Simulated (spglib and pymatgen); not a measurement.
## B2Pd5 in C2/c

Space group C2/c (No. 15); a = 12.864 Å, b = 4.972 Å, c = 5.498 Å, α = γ = 90.00°, β = 97.08°

| atom | site | symmetry | x | y | z |
|---|---|---|---|---|---|
| B | 8f | 1 | 0.1144 | 0.7024 | 0.0785 |
| Pd | 8f | 1 | 0.4040 | 0.4077 | 0.0803 |
| Pd | 8f | 1 | 0.2122 | 0.4284 | 0.3146 |
| Pd | 4e | 2 | 0.0000 | 0.4298 | 0.2500 |

**Question.** Describe the stacking of atomic layers parallel to (001) and the surface mesh of an ideal cut.

**Answer.** Surface mesh 4.972 Å × 6.896 Å, angle 111.1°, area 31.98 Å². The stacking repeats (up to a lateral shift) every 5.456 Å. Layers (atoms within 0.1 Å grouped), per mesh:

```csv
layer,height (Å),atoms,gap to next (Å)
1,0.00,B Pd,0.58
2,0.58,Pd,0.35
3,0.94,Pd,0.35
4,1.29,Pd,0.58
5,1.87,Pd B,0.87
6,2.73,B Pd,0.58
7,3.31,Pd,0.35
8,3.66,Pd,0.35
9,4.02,Pd,0.58
10,4.59,Pd B,0.87
```

Structure: Materials Project mp-2617, relaxed with DFT. Worked out with spglib and pymatgen to 0.01 Å.
